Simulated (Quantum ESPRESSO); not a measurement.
Troubleshooting Quantum ESPRESSO: a failed run on a (001) slab of CdSe (cut from a parent of space group no. 186; 4 atoms in the cell). The aim is a self-consistent single point with DFT, PBE, plane waves, GBRV 1.5 ultrasoft (PBE) pseudopotentials.

Cell that was meant: a = 4.3461 Å, b = 4.3461 Å, c = 20.2104 Å, α = 90.00°, β = 90.00°, γ = 120.00°.

Part of the input:

```fortran
&SYSTEM
   ibrav = 0,
   nat = 4,
   ntyp = 3,
   ecutwfc = 40,
   ecutrho = 200,
   occupations = 'smearing',
```

Output, abridged:

```
     This program is part of the open-source Quantum ESPRESSO suite
     for quantum simulation of materials; please cite

 %%%%%%%%%%%%%%%%%%%%%%%%%%%%%%%%%%%%%%%%%%%%%%%%%%%%%%%%%%%%%%%%%%%%%%%%%%%%%%
     Error in routine  card_atomic_species (5010):
     cannot read atomic specie from: CELL_PARAMETERS {angstrom}
 %%%%%%%%%%%%%%%%%%%%%%%%%%%%%%%%%%%%%%%%%%%%%%%%%%%%%%%%%%%%%%%%%%%%%%%%%%%%%%

     stopping ...
```

**Question.** From the messages shown, name the fault and mend the input.

**Answer.** The fault is a species count that does not match the list of species. The number of species decides how many lines of the species card are read. To fix it, make the count match the list. The program stopped before any SCF iteration.

The sound input it was made from differs as follows (other fixes are possible):
```diff
-   ntyp = 3,
+   ntyp = 2,
```

With that input, the run converged in 32 iterations: free energy E − TS -4306.9365 eV; Fermi level (on the code's own zero) -1.67 eV; largest force (vector length) 1.122 eV/Å (DFT, PBE, plane waves, GBRV 1.5 ultrasoft (PBE) pseudopotentials).

On the sound input: the starting cell comes from a database of computed structures (which also holds hypothetical and non-ambient phases and stackings), without a prior relaxation at this level. The slab is cut from that crystal, and its faces are unrelaxed. Its atoms were displaced at random. Spin polarisation is off, though cut faces can carry moments; the slab shows no gap. Forces in this geometry exceed 1 eV/Å.
